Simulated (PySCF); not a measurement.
Gas-phase reaction: 2 Cl2 + CF4 → CCl4 + 2 F2

Method: PySCF energies plus ideal-gas RRHO corrections (1 bar). The comparison is the NASA 1993 polynomial table, which mixes measured and estimated data. † marks an energy on the PBE0/def2-TZVP geometry and frequencies; other levels use their own. All species are closed-shell singlets.

PBE/def2-SVP gives ΔH°(298 K) = 822.4 kJ.

Q: What does r2SCAN/def2-TZVP† give, and where does the table lie?

A: r2SCAN/def2-TZVP†: 844.4 kJ. Table: 837.3 kJ.
